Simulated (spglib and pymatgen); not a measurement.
# LiCr₄GaS₈: a form to analyse

```
CELL_PARAMETERS angstrom
      0.00000     5.04459     5.04459
      5.04459     0.00000     5.04459
      5.04459     5.04459     0.00000
ATOMIC_POSITIONS crystal
  Li 0.00000 0.00000 0.00000
  Cr 0.88733 0.37089 0.37089
  Cr 0.37089 0.88733 0.37089
  Cr 0.37089 0.37089 0.88733
  Cr 0.37089 0.37089 0.37089
  Ga 0.75000 0.75000 0.75000
  S  0.58888 0.13704 0.13704
  S  0.13704 0.58888 0.13704
  S  0.13704 0.13704 0.58888
  S  0.13704 0.13704 0.13704
  S  0.15443 0.61519 0.61519
  S  0.61519 0.15443 0.61519
  S  0.61519 0.61519 0.15443
  S  0.61519 0.61519 0.61519
```

Question: Compute the reciprocal basis b1, b2, b3 (a_i·b_j = 2π δ_ij).

Answer: rows in 1/Å:
```
-0.6228   0.6228   0.6228
 0.6228  -0.6228   0.6228
 0.6228   0.6228  -0.6228
```

Zone volume 0.9661 Å⁻³.

Question: Reduce the Γ-centred 4×4×4 Monkhorst–Pack mesh by symmetry and time reversal: how many points are left?

Answer: 8 of 64.

The structure is the DFT-relaxed one (GGA, GGA+U or r2SCAN) of Materials Project entry mp-1211167. Worked out with spglib and pymatgen to 0.01 Å.
